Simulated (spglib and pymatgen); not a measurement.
## TmAlPt in Pnma

Space group Pnma (No. 62); a = 6.7968 Å, b = 4.3543 Å, c = 7.6780 Å, α = β = γ = 90.00°

```tsv
atom	site	symmetry	x	y	z
Tm	4c	.m.	0.0284	0.2500	0.6809
Al	4c	.m.	0.1435	0.2500	0.0633
Pt	4c	.m.	0.2697	0.2500	0.3821
```

Q: Describe the stacking of atomic layers parallel to (010) and the surface mesh of an ideal cut.

A: Surface mesh 6.797 Å × 7.678 Å, angle 90.0°, area 52.19 Å². The stacking repeats (up to a lateral shift) every 4.354 Å. Layers (atoms within 0.1 Å grouped), per mesh:

| layer | height (Å) | atoms | gap to next (Å) |
|---|---|---|---|
| 1 | 0.00 | Al2 Pt2 Tm2 | 2.18 |
| 2 | 2.18 | Al2 Pt2 Tm2 | 2.18 |

The structure is the DFT-relaxed one (GGA, GGA+U or r2SCAN) of Materials Project entry mp-1095579. By spglib and pymatgen, symprec 0.01 Å.
